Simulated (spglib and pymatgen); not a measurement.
Space group Cmcm (No. 63); a = 5.757 Å, b = 12.923 Å, c = 5.570 Å, α = 90.00°, β = 90.00°, γ = 90.00°

```json
[
 {"atom": "Sb", "site": "4c", "symmetry": "m2m", "x": "0.0000", "y": "0.0754", "z": "0.7500"},
 {"atom": "Pb", "site": "4c", "symmetry": "m2m", "x": "0.0000", "y": "0.6123", "z": "0.2500"},
 {"atom": "Br", "site": "4c", "symmetry": "m2m", "x": "0.0000", "y": "0.2551", "z": "0.2500"},
 {"atom": "O", "site": "8e", "symmetry": "2..", "x": "0.2250", "y": "0.0000", "z": "0.0000"}
]
```

The cell is strained by +2 % along [111]; perpendicular directions and fractional coordinates are kept.

Q: Give the symmetry of the changed crystal and its independent sites.

A: Triclinic, point group -1 (order 2, from 8), Pearson symbol aP10. Geometry alone; nothing is said of energy. Sites in one of the equivalent settings:

Space group P-1 (No. 2); a = 5.5850 Å, b = 5.7739 Å, c = 7.1287 Å, α = 113.16°, β = 90.52°, γ = 90.32°

```json
[
 {"atom": "Sb", "site": "2i", "symmetry": "1", "x": "0.2500", "y": "0.0754", "z": "0.1508"},
 {"atom": "Pb", "site": "2i", "symmetry": "1", "x": "0.2500", "y": "0.3877", "z": "0.7754"},
 {"atom": "Br", "site": "2i", "symmetry": "1", "x": "0.2500", "y": "0.7449", "z": "0.4898"},
 {"atom": "O", "site": "2i", "symmetry": "1", "x": "0.5000", "y": "0.2250", "z": "0.0000"},
 {"atom": "O", "site": "2i", "symmetry": "1", "x": "0.0000", "y": "0.2250", "z": "0.0000"}
]
```

Structure: Materials Project mp-1206466, relaxed with DFT. Worked out with spglib and pymatgen to 0.01 Å.
